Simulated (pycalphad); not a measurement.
# Phase fractions of Cu-1.082Mg (wt.%)

Computed with pycalphad from the COST 507 light-alloy database (1999), at 1 atm. The data set is of 1999 and partly superseded. Amounts are mole fractions of atoms. Kinetics are ignored, which matters at the lower temperatures.

| T (K) | liquid | fcc | LAVES_C15 |
|---|---|---|---|
| 1325 | 1.000 | - | - |
| 1275 | 0.375 | 0.625 | - |
| 1225 | 0.181 | 0.819 | - |
| 1175 | 0.063 | 0.937 | - |
| 1125 | - | 1.000 | - |
| 625 | - | 0.997 | 0.003 |
| 575 | - | 0.979 | 0.021 |
| 525 | - | 0.964 | 0.036 |
| 475 | - | 0.951 | 0.049 |
| 425 | - | 0.939 | 0.061 |
| 375 | - | 0.930 | 0.070 |

Database names, with the compositions (at.%) that they take in these runs: LAVES_C15: Cu 67 Mg 33.
